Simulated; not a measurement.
**NbTlN2 (built on the sites of a database entry of NaNbN2): a soft mode frozen in**

Which phase does NbTlN2 (built on the sites of a database entry of NaNbN2) fall into along its unstable mode, and how much energy does it gain?

Calculated with an electronic-structure code; DFT LDA, scalar-relativistic, plane waves, PAW.

The structure was built from a prototype and need not be the compound's stable phase.

## (1) Starting point

The structure is trigonal, space group R-3m (No. 166). Conventional cell: a = 3.124 Å, b = 3.124 Å, c = 19.543 Å, α = 90.00°, β = 90.00°, γ = 120.00°. Tl has 6 N at 2.84 Å and 6 Tl at 3.12 Å nearest. Nb has 6 N at 2.09 Å nearest. Nearest to N lie 3 Nb at 2.09 Å and 3 Tl at 2.84 Å. Farther neighbours and most contacts between anions are not listed.

## (2) The dispersion

The cell comes from relaxations at this level that are not shown. Stability and thermal properties need the whole zone. Linear response on a 3×3×3 q mesh gives force constants as far as a supercell of that size would.

input.yaml reads:

```yaml
crystal:
  lattice:
    - [1.562221081, 0.9019487616, 6.5143275411]
    - [-1.562221081, 0.9019487616, 6.5143275411]
    - [0.0, -1.8038975233, 6.5143275411]
  atoms:
    - { symbol: Tl, position: [0.5, 0.5, 0.5] }
    - { symbol: Nb, position: [0.0, 0.0, 0.0] }
    - { symbol: "N", position: [0.7210546699, 0.7210546699, 0.7210546699] }
    - { symbol: "N", position: [0.2789453301, 0.2789453301, 0.2789453301] }
kpoints:
  mp_grid: { grid: [12, 12, 12] }
hamiltonian:
  xc: lda
scf:
  occupations: { method: gaussian, width: 0.02 }
output:
  eigenvalues: true
phonons:
  method: dfpt
  qmesh: [3, 3, 3]
  temperatures: { t_max: 1000, t_step: 50 }
  qpath:
    path:
      - [[0.0, 0.0, 0.0], [0.5, 0.5, 0.5], [0.82055326, 0.17944674, 0.5]]
      - [[0.5, -0.17944674, 0.17944674], [0.5, 0.0, 0.0], [0.0, 0.0, 0.0], [0.33972337, -0.33972337, 0.0]]
      - [[0.66027663, 0.0, 0.33972337], [0.5, 0.0, 0.5], [0.0, 0.0, 0.0]]
    npoints: 10
```

Run with:

```bash
$ dft run input.yaml --threads 8 --pin off --max-ram 14336MiB --backend cpu --events-out ev --progress --plain --runs-dir out
```

Numbers of over 12 decimals in the logs are rounded to 6 here.

Output:

```text
Warning: phonons: the dynamical matrix that this run interpolates holds no multipole term above the dipole-dipole one, and a site of this crystal is no centre of inversion, so its interpolated transverse optical and acoustic branches and sound speeds can stay off near Gamma, and the density of states and the thermodynamics with them. What a run solves at a wave vector of phonons.qpoints, Gamma apart, where the deck admits one, is free of this, and under fd what a larger phonons.supercell samples
Engine: dft, aarch64-unknown-linux-gnu
Pseudopotentials: kind: paw
Pseudopotential: Tl, paw, valence charge 13, recommended cutoff 420 eV (normal), Tl.paw
Pseudopotential: Nb, paw, valence charge 13, recommended cutoff 420 eV (normal), Nb.paw
Pseudopotential: N, paw, valence charge 5, recommended cutoff 420 eV (normal), N.paw
Functional definition: SPW92
  exchange = slater_x
  correlation = pw_c
Crystal: 4 atoms, lattice volume = 55.074 Å³
Basis set: ecut = 420 eV, 1077 PW (Γ), exchange–correlation on 96×96×96 points (8 copies of the dense FFT grid, shifted against one another)
Bands: 22, of which v1, the nominal top of the filled ones, is band 18 counted from 1 (17 counted from 0)
Symmetry: 12 space group operations
k-points: 189 of 1728
Non-local potential: Tl, projectors of the file, l = 0: 2, l = 1: 2, l = 2: 2, l = 3: 1
Non-local potential: Nb, projectors of the file, l = 0: 3, l = 1: 2, l = 2: 2, l = 3: 1
Non-local potential: N, projectors of the file, l = 0: 2, l = 1: 2, l = 2: 1
PAW form: soft (Blöchl's): semilocal exchange-correlation on the pseudo side does not see the compensation charge
PAW frozen core: Tl, regenerated for the run's functional, and the local potential with it (the file was generated under x = pbe(κ = 0.804, μ = 0.219515), c = pbe(β = 0.066725))
PAW frozen core: Nb, regenerated for the run's functional, and the local potential with it (the file was generated under x = pbe(κ = 0.804, μ = 0.219515), c = pbe(β = 0.066725))
PAW frozen core: N, regenerated for the run's functional, and the local potential with it (the file was generated under x = pbe(κ = 0.804, μ = 0.219515), c = pbe(β = 0.066725))
PAW one-centre angular grid: Tl, 590 points (default); XC on 64 Gauss nodes
PAW one-centre angular grid: Nb, 590 points (default); XC on 64 Gauss nodes
PAW one-centre angular grid: N, 110 points (default); XC on 64 Gauss nodes
Initial density: superposition of atomic densities (neutral atoms: chi_scale 0, normalization atom), corrected by the library's trained network
Initial wavefunctions: pseudopotential atomic-orbital guess
Functional: x = slater, c = lda
SCF iter   1: F=—  HF=-16338.635527 eV  |F-HF|=—  |Δ(HF+E_count)|=         —  Δρ=9.23e-3  dr2=4.42e-2  ethr=1.77e-3  ⟨swp⟩=6.0  Hψ=20213  notcnv=0
preconditioner: auto → none  [insulator: Δε(μ)=0.047 eV  Ē_g=10.125 eV  σ=0.020 eV  W_gap=0.90  n_scr=16 (ndim 8)  ℏωp=26.5 eV  f_vac=0.000  D(μ)=0.04/eV (n_scr^D=0)  ε∞_Penn≈7.8]
SCF iter   2: F=—  HF=-16338.625444 eV  |F-HF|=—  |Δ(HF+E_count)|=   1.01e-2  Δρ=3.07e-3  dr2=3.17e-3  ethr=1.23e-4  ⟨swp⟩=2.6  Hψ=8535  notcnv=0
SCF iter   3: F=—  HF=-16338.624888 eV  |F-HF|=—  |Δ(HF+E_count)|=   5.56e-4  Δρ=8.04e-4  dr2=1.43e-4  ethr=8.82e-6  ⟨swp⟩=2.3  Hψ=5383  notcnv=0
SCF iter   4: F=—  HF=-16338.624871 eV  |F-HF|=—  |Δ(HF+E_count)|=   1.67e-5  Δρ=1.53e-4  dr2=1.16e-5  ethr=3.97e-7  ⟨swp⟩=2.5  Hψ=7135  notcnv=0
SCF iter   5: F=—  HF=-16338.624868 eV  |F-HF|=—  |Δ(HF+E_count)|=   3.01e-6  Δρ=3.26e-5  dr2=1.19e-6  ethr=3.21e-8  ⟨swp⟩=2.2  Hψ=5767  notcnv=0
SCF iter   6: F=—  HF=-16338.624809 eV  |F-HF|=—  |Δ(HF+E_count)|=   5.88e-5  Δρ=1.17e-5  dr2=2.88e-8  ethr=3.30e-9  ⟨swp⟩=2.0  Hψ=5296  notcnv=0
SCF iter   7: F=—  HF=-16338.624809 eV  |F-HF|=—  |Δ(HF+E_count)|=  1.06e-10  Δρ=2.14e-6  dr2=8.85e-10  ethr=8.01e-11  ⟨swp⟩=2.4  Hψ=6359  notcnv=0
SCF iter   8: F=—  HF=-16338.624809 eV  |F-HF|=—  |Δ(HF+E_count)|=  1.69e-10  Δρ=2.84e-7  dr2=1.61e-11  ethr=2.46e-12  ⟨swp⟩=2.8  Hψ=7461  notcnv=0
SCF iter   9: F=-16338.624809 eV  HF=-16338.624809 eV  |F-HF|=5.46e-12  |Δ(HF+E_count)|=  1.09e-11  Δρ=2.65e-8  dr2=2.63e-13  ethr=1.00e-12  ⟨swp⟩=5.0  Hψ=16433  notcnv=0
SCF 1 converged in 9 iterations: F = -16338.624809 eV  dr2 = 2.63e-13
  greatest PAW one-centre occupation: 0.997 electrons in one spin orbital (limit 2), on the Nb atom at site 1 (counted from 0), in its partial waves of l = 0
Initial density: read from a saved state, or passed on in memory by an earlier SCF of this step, an earlier step, the calling program or the single point that the run made first
iter 1 solved again at ethr=6.15e-8 eV; its pass at ethr=3.10e-3 eV (dr2=2.22e-5 eV) is discarded
[...]
eigensolver tolerance schedule: the retry pair's looser diagonalisation over-reported the residual by 290566.60 of it (diagonalisation noise at an unbounded share of the residual, at the tolerance the schedule requests for it); recorded, not acted on — ethr = c·dr2/N_el stays at c = 1.0e-1
preconditioner: auto → none  [insulator: Δε(μ)=0.072 eV  Ē_g=10.200 eV  σ=0.020 eV  W_gap=0.99  n_scr=16 (ndim 8)  ℏωp=26.5 eV  f_vac=0.000  D(μ)=0.00/eV (n_scr^D=0)  ε∞_Penn≈7.7]
[...]
SCF 2 converged in 7 iterations: F = -16338.624809 eV  dr2 = 1.56e-14
k-points: 476 of 1728 (irreducible under 2 space group operations, time reversal used)
iter 1 solved again at ethr=4.60e-8 eV; its pass at ethr=3.10e-3 eV (dr2=1.66e-5 eV) is discarded
SCF iter   1: F=—  HF=-16338.624873 eV  |F-HF|=—  |Δ(HF+E_count)|=         —  Δρ=8.74e-7  dr2=4.02e-10  ethr=4.60e-8  ⟨swp⟩=2.9  Hψ=68942  notcnv=0  defer=950
eigensolver tolerance schedule: the retry pair's looser diagonalisation over-reported the residual by 41199.59 of it (diagonalisation noise at 1.58 of the residual, at the tolerance the schedule requests for it); recorded, not acted on — ethr = c·dr2/N_el stays at c = 1.0e-1
preconditioner: auto → none  [insulator: Δε(μ)=0.072 eV  Ē_g=10.200 eV  n_scr=16 (ndim 8)  ℏωp=26.5 eV  f_vac=0.000  ε∞_Penn≈7.7]
SCF iter   2: F=—  HF=-16338.624809 eV  |F-HF|=—  |Δ(HF+E_count)|=   6.35e-5  Δρ=1.04e-6  dr2=6.30e-10  ethr=1.12e-12  ⟨swp⟩=3.6  Hψ=27085  notcnv=0  defer=341
SCF iter   3: F=-16338.624809 eV  HF=-16338.624809 eV  |F-HF|=1.64e-11  |Δ(HF+E_count)|=  1.29e-10  Δρ=2.39e-7  dr2=2.32e-11  ethr=1.00e-12  ⟨swp⟩=3.5  Hψ=38452  notcnv=0
SCF 3 converged in 3 iterations: F = -16338.624809 eV  dr2 = 2.32e-11
NSCF: frozen V_eff on 367 k-points
[...]
NSCF: frozen V_eff on 1872 k-points
DFPT response loops at q = (0, 0, 0.333333) (fractional): mixed as the last ones told, above
NSCF: frozen V_eff on 3456 k-points
DFPT response loops at q = (0, 0.333333, 0.333333) (fractional): mixed as the last ones told, above
NSCF: frozen V_eff on 3456 k-points
DFPT response loops at q = (0, 0.333333, -0.333333) (fractional): mixed as the last ones told, above
NSCF: frozen V_eff on 1872 k-points
DFPT response loops at q = (0.333333, 0.333333, 0.333333) (fractional): mixed as the last ones told, above
NSCF: frozen V_eff on 1872 k-points
DFPT response loops at q = (0.333333, 0.333333, -0.333333) (fractional): mixed as the last ones told, above
SCF converged after 9 iterations
Free energy (F): -16338.624809 eV
Harris-Foulkes:  -16338.624809 eV  (|F-HF|=5.46e-12)
Internal energy: -16338.624808 eV  (E = F + TS)
E sigma→0 (E₀):  -16338.624809 eV
Entropy (-TS):   -0.000001 eV (-0.000 meV/atom)
Fermi energy:    13.394569 eV
--- Per-component energies (eV) ---
  E_band       = -34.313510
  E_kinetic    = 988.585593
  E_local      = -1969.926603  (includes V_loc(G=0)·N_el)
  E_nonlocal   = 536.487038
  E_hartree    = 671.105807
  E_xc         = -523.800280
  E_vxc        = -509.476781  (∫ρ·V_xc dr)
  E_paw        = -13066.504965  (= ΣΔE_a)
  E_vpaw       = -422.194589  (= ΣTr[D̂ρ^β])
  E_aug_tail   = 0.000216  (compensation charges beyond the density's cutoff)
  E_ewald      = -2975.015836
  E_core_change = 0.444222  (= ΣΔE_core)
  E_smearing   = -0.000001  (= −TS)
  E_closure    = 0.000000  (closes the sum)
  Σ components = -16338.624809   (vs F -16338.624809, Δ=0.00e0)
--- Band table (eV; the first three rows and the last of 189) ---
  k-point 0: bands = [... 14 lower, 9.8931, 10.5427, 12.8752, 12.8752, 14.3487, 14.3487, 16.8359, 18.4222]
  k-point 1: bands = [... 14 lower, 9.9255, 11.0142, 12.3360, 12.5326, 14.5585, 14.7459, 16.8729, 18.1262]
  k-point 2: bands = [... 14 lower, 10.0059, 11.2422, 12.0108, 12.0504, 14.6822, 15.4165, 16.8461, 17.6527]
  k-point 188: bands = [... 14 lower, 8.5117, 12.9310, 12.9310, 13.3609, 14.3366, 14.3366, 16.2036, 17.2584]
--- Phonons (Γ-DFPT): 6 representative perturbations + reference (Σ response iterations 18) ---
  ASR residual: 8.658e-5 → 0.000e0 eV/Å²; symmetrization residual: 3.324e-6 eV/Å²
  ASR residual per site (eV/Å²): 2.44e-5 8.66e-5 6.73e-5 6.73e-5
  Γ frequencies (cm⁻¹): -90.18 -90.18 -67.64 0.00 0.00 0.00 25.66 25.66 374.12 515.92 515.92 610.82
  Unit cell's response to a homogeneous field, on a k mesh of 16×16×16: 2 representative field directions (Σ response iterations 19)
  ε∞ (high-frequency dielectric tensor):
       35.869966    -0.000000     0.000000
       -0.000000    35.869966    -0.000000
        0.000000    -0.000000    38.574836
  ε⁰ (static dielectric tensor): not given — the deck does not say what the cell's rigid motions are, and on a molecule in a box or a wire the rigid rotations would enter the sum over the modes at Γ. For a crystal or a slab, whose only rigid motions are the translations, set phonons.rigid_motions: translations.
  Born effective charges Z* (e; rows j = field, columns β = displacement):
    site 0:
         1.73351    0.00000    0.00000
        -0.00000    1.73351   -0.00000
         0.00000   -0.00000    5.07256
    site 1:
        10.60270    0.00000   -0.00000
         0.00000   10.60270    0.00000
         0.00000    0.00000    5.39439
    site 2:
        -6.16810    0.00000    0.00000
         0.00000   -6.16810   -0.00000
        -0.00000   -0.00000   -5.23348
    site 3:
        -6.16810   -0.00000    0.00000
        -0.00000   -6.16810   -0.00000
         0.00000   -0.00000   -5.23348
  Z* charge neutrality: 1.084e-5 e pre-enforcement
  k-mesh period / interband length: 50.0 Å / 10.75 Å = 4.65 at k = (0.0625, 0.0625, -0.4375), direct gap 0.393 eV — UNDER 14: by this measure the k-mesh is too coarse for the response
  optical modes at Γ without the LO–TO term, one row a degenerate level:
      ω (cm⁻¹)  modes    IR ((D/Å)²/amu)
        -90.18      2           296.3210
        -67.64      1            32.6281
         25.66      2            10.8462
        374.12      1            67.7276
        515.92      2             0.0000
        610.82      1             0.0000
  optical modes at Γ + LO–TO along q̂ = [1.0000, 0.0000, 0.0000]:
      ω (cm⁻¹)  modes    IR ((D/Å)²/amu)
        -90.18      1           148.1605
        -67.64      1            32.6281
         18.20      1             0.0163
         25.66      1             5.4231
        374.12      1            67.7276
        397.51      1           153.5673
        515.92      2             0.0000
        610.82      1             0.0000
  optical modes at Γ + LO–TO along q̂ = [0.0000, 1.0000, 0.0000]:
      ω (cm⁻¹)  modes    IR ((D/Å)²/amu)
        -90.18      1           148.1605
        -67.64      1            32.6281
         18.20      1             0.0163
         25.66      1             5.4231
        374.12      1            67.7276
        397.51      1           153.5673
        515.92      2             0.0000
        610.82      1             0.0000
  optical modes at Γ + LO–TO along q̂ = [0.0000, 0.0000, 1.0000]:
      ω (cm⁻¹)  modes    IR ((D/Å)²/amu)
        -90.18      2           296.3210
         25.66      2            10.8462
        128.63      1            12.7876
        468.61      1            87.5682
        515.92      2             0.0000
        610.82      1             0.0000
--- Phonons (arbitrary-q DFPT): 6 irreducible q on the 3×3×3 mesh ---
  q = [0.0000, 0.0000, 0.0000] (star 1, of the zone-centre solve; hermiticity 3.09e-7, symmetrization 1.62e-11): -90.18 -90.18 -67.64 -0.00 -0.00 -0.00 25.66 25.66 374.12 515.92 515.92 610.82
  q = [0.0000, 0.0000, 0.3333] (star 6, 9 solved perturbations on 936 of 1728 k-point pairs; hermiticity 1.56e-7, symmetrization 1.50e-11): -87.27 -41.07 47.84 102.44 127.02 225.17 316.10 339.75 462.24 470.31 523.61 645.20
  q = [0.0000, 0.3333, 0.3333] (star 6, 6 solved perturbations in 7992 linear systems a pass and spin channel, the states on 1728 of 1728 k-point pairs; hermiticity 2.81e-7, symmetrization 2.18e-10): -82.68 -41.25 47.94 101.88 129.46 249.06 321.64 352.73 452.97 461.28 521.72 647.24
  q = [0.0000, 0.3333, -0.3333] (star 6, 6 solved perturbations in 7812 linear systems a pass and spin channel, the states on 1728 of 1728 k-point pairs; hermiticity 1.75e-7, symmetrization 2.50e-10): -67.02 -41.75 98.04 98.49 240.15 241.83 372.31 395.12 399.68 497.99 500.02 648.31
  q = [0.3333, 0.3333, 0.3333] (star 2, 6 solved perturbations in 3900 linear systems a pass and spin channel, the states on 936 of 1728 k-point pairs; hermiticity 1.58e-7, symmetrization 2.59e-10): 9.85 9.85 15.03 15.03 78.46 81.55 81.55 142.59 514.23 514.23 536.54 608.27
  q = [0.3333, 0.3333, -0.3333] (star 6, 9 solved perturbations on 936 of 1728 k-point pairs; hermiticity 1.70e-7, symmetrization 2.43e-11): -86.46 -31.38 47.88 94.82 127.60 222.46 310.37 315.87 463.96 464.19 521.85 644.55
  sum rule: each row above includes the acoustic sum rule's correction from the zone centre's row sums; it moved no ω² by more than (1.14 cm⁻¹)²
  mesh force constants: q→R imaginary residual 0.00e0; ASR residual 8.658e-5 → 0.000e0 eV/Å²; symmetrization residual 7.105e-15 eV/Å²
  interpolated dispersion: 74 rows × 12 modes
  density of states and harmonic sums: on the 24×24×24 q-mesh, interpolated from the force constants of a 3×3×3 supercell (with the dipole–dipole term)
  largest difference from the sums on the solved wave vectors: F 6.41e-2 eV, S 9.54e-5 and C_V 3.12e-5 eV/K
  zero-point energy: 0.201424 eV/cell   skipped modes (ω ≤ 0): 2146, of them read as no rigid motion or as one in doubt: 2143 (1.637e0 modes/cell left out, lowest -103.97 cm⁻¹)   left out of the sums: 1.36e-1 of the cell's modes: C_V's classical limit lies that fraction below 3 k_B per atom; for a crystal, a wire or a layer, F and S can be off by more, and a phonons.interpolated_qmesh denser along its periods is the remedy for the sampling
```

Wall time 22 min (8 threads of Arm Neoverse V2, shared host); peak memory 5 GiB; 2.8 h of CPU time.

In the SCF lines HF is the Harris–Foulkes energy and dr2 the Hartree energy of the density residual, in eV; the loop may stop once dr2 is under the threshold and the program's other checks hold. Hψ counts applications of the Hamiltonian.

Numbers from this step:

```
volume per atom                                         : 13.77 Å³
gap on the k-mesh                                       : 0.07215 eV
sum-rule residual before enforcement                    : 8.66e-5 eV/Å²
lowest frequency on the path                            : -104.0 cm⁻¹
point group                                             : -3m
highest frequency on the path or at a solved wavevector : 683.2 cm⁻¹
highest optical mode at the zone centre (no LO-TO term) : 610.8 cm⁻¹
lowest optical zone-centre mode                         : -90.18 cm⁻¹
lowest mode on the q mesh (acoustic modes at Γ apart)   : -90.18 cm⁻¹
```

Frequencies (cm⁻¹) solved at each irreducible wavevector; negative means imaginary. Frequencies by wavevector, by row:

```tsv
q in reciprocal lattice units	star	mode 1	mode 2	mode 3	mode 4	mode 10	mode 11	mode 12
0 0 0	1	-90.2	-90.2	-67.6	0	515.9	515.9	610.8
0 0 0.3333	6	-87.3	-41.1	47.8	102.4	470.3	523.6	645.2
0 0.3333 0.3333	6	-82.7	-41.2	47.9	101.9	461.3	521.7	647.2
0 0.3333 -0.3333	6	-67	-41.8	98	98.5	498	500	648.3
0.3333 0.3333 0.3333	2	9.8	9.8	15	15	514.2	536.5	608.3
0.3333 0.3333 -0.3333	6	-86.5	-31.4	47.9	94.8	464.2	521.9	644.5
```

Interpolated from a 3×3×3 q mesh, with the LO-TO term (at Γ the limit along the path; where Γ stands inside the path, tables give the limit on arrival). Phonon branches along the path, in cm⁻¹:

```tsv
point	branch 1	branch 2	branch 3	branch 4	branch 9	branch 10	branch 11	branch 12
Γ	-90	-90	0	0	469	516	516	611
halfway	-32	-32	13	13	514	515	515	609
T	15	15	25	25	514	514	558	608
halfway	-30	18	50	85	444	479	538	617
H2	-67	-43	95	101	396	497	501	648
jump to H0	-67	-43	95	101	396	497	501	648
halfway	-50	-36	74	112	442	445	514	665
L	-95	-34	-32	54	396	443	517	683
halfway	-80	-34	40	84	481	488	526	612
Γ	-90	-68	0	0	406	516	516	611
halfway	-71	12	52	92	474	490	518	625
S0	-67	-42	96	100	398	498	500	648
jump to S2	-67	-42	96	100	398	498	500	648
halfway	-57	-7	71	115	428	470	501	667
F	-104	-54	48	55	451	457	495	683
halfway	-68	-31	40	85	467	478	531	614
Γ	-90	-68	0	0	418	516	516	611
```

Symmetry leaves 6 wavevectors to solve. The lowest mode among them, the acoustic zeros apart, lies at Γ and is imaginary, 90.2i cm⁻¹, so the energy falls along it. Between them the interpolated path dips to 104i cm⁻¹.

## (3) The mode frozen in, largest atomic shift 0 Å

The mode followed lies at Γ with frequency 90.2i cm⁻¹ and is 2-fold degenerate, the softest among the wavevectors solved. At small amplitude the distorted cell has space group no. 8 by a symmetry search on the positions. The undistorted cell that holds it gives the zero of energy on the same k mesh.

input.yaml, the sections that differ from step 2:

```yaml
output:
  forces: true
  stress: true
  eigenvalues: true
# crystal, kpoints, hamiltonian, scf: as in step 2
# phonons: removed
```

Output:

```text
[...]
--- Band table (eV; the first three rows and the last of 189) ---
  k-point 0: bands = [... 14 lower, 9.8931, 10.5427, 12.8752, 12.8752, 14.3487, 14.3487, 16.8358, 18.4221]
  k-point 1: bands = [... 14 lower, 9.9255, 11.0142, 12.3360, 12.5326, 14.5585, 14.7459, 16.8729, 18.1262]
  k-point 2: bands = [... 14 lower, 10.0059, 11.2422, 12.0108, 12.0504, 14.6822, 15.4165, 16.8461, 17.6527]
  k-point 188: bands = [... 14 lower, 8.5117, 12.9310, 12.9310, 13.3609, 14.3366, 14.3366, 16.2036, 17.2584]
[key lines of the parts left out:]
SCF converged after 6 iterations
Free energy (F): -16338.624808 eV
Fermi energy:    13.394552 eV
P = ⅓ Tr σ = 0.0003 GPa (0.003 kbar)
```

It took 1.3 s on 8 threads; peak memory 0.51 GiB.

Numbers from this step:

```
pressure                         : 3.27e-4 GPa
gap on the k-mesh                : 0.07208 eV
energy from the undistorted cell : 0 meV/atom
```

The run ends at a pressure of 0.00 GPa, with forces up to 3.2e-4 eV/Å.

(Part 1 of 3 ends here.)

[Logs are printed without paths, hosts, clocks, repeated set-up lines and the standing remarks that a program may print on its own settings, such as how far it seeks lower states.]

[Hosts, paths, dates, database ids (printed as entryN), source tags and the programs' standing remarks are cut or masked in the printed files.]
